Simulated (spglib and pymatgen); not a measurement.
```
CELL_PARAMETERS angstrom
      0.00000     4.00755     4.00755
      4.00755     0.00000     4.00755
      4.00755     4.00755     0.00000
ATOMIC_POSITIONS crystal
  K  0.00000 0.00000 0.00000
  Na 0.50000 0.50000 0.50000
  Mg 0.25000 0.25000 0.25000
  Mg 0.75000 0.75000 0.75000
  F  0.50000 0.50000 0.00000
  F  0.00000 0.00000 0.50000
  F  0.00000 0.50000 0.50000
  F  0.50000 0.00000 0.00000
  F  0.50000 0.00000 0.50000
  F  0.00000 0.50000 0.00000
```

Convert this structure to an XYZ file.


```xyz
10
Lattice="0.0000 4.0076 4.0076 4.0076 0.0000 4.0076 4.0076 4.0076 0.0000" Properties=species:S:1:pos:R:3 pbc="T T T"
K      0.0000     0.0000     0.0000
Na     4.0076     4.0076     4.0076
Mg     2.0038     2.0038     2.0038
Mg     6.0113     6.0113     6.0113
F      2.0038     2.0038     4.0076
F      2.0038     2.0038     0.0000
F      4.0076     2.0038     2.0038
F      0.0000     2.0038     2.0038
F      2.0038     4.0076     2.0038
F      2.0038     0.0000     2.0038
```

Structure: Materials Project mp-1223317, relaxed with DFT. By spglib and pymatgen, symprec 0.01 Å.
